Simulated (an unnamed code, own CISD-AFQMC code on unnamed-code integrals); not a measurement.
HBO, SMILES `B=O` (lower singlet) (charge 0, multiplicity 1). This singlet lies 5.04 eV below the relaxed triplet at the level composite: frozen-core CCSD(T) with HF/cc-pV5Z and the correlation energy extrapolated as X^-3 from cc-pVQZ and cc-pV5Z, plus phaseless AFQMC minus CCSD(T) in cc-pVTZ // B3LYP-D3(BJ)/def2-TZVP (unnamed code).

Cartesian coordinates (Å):
```xyz
3

B     -0.0103    -0.0001     0.0000
O      1.1886     0.0072     0.0000
H     -1.1783    -0.0071     0.0000
```
Charge 0, spin multiplicity 1.

Frozen-core correlation energies in cc-pVDZ at a geometry from B3LYP-D3(BJ)/def2-TZVP, on an HF energy of -100.17404 Ha (<S^2> = 0.00). Wave-function levels are from the unnamed code, the walk from an own CISD-AFQMC code on the unnamed code integrals (time step 0.005/Ha, trial state from CCSD amplitudes, largest double 0.06).

```
level    correlation energy (mHa)
-------  ------------------------
MP2                        -267.6
CCSD                       -275.2
CCSD(T)                    -284.3
CCSDTQ                     -285.6
```

Task: What correlation energy does phaseless AFQMC give, and where does it lie among these levels?

Result: -285.8 ± 0.4 mHa (one standard error). AFQMC minus each level: MP2 -18.2 mHa, CCSD -10.6 mHa, CCSD(T) -1.6 mHa, CCSDTQ -0.2 mHa.
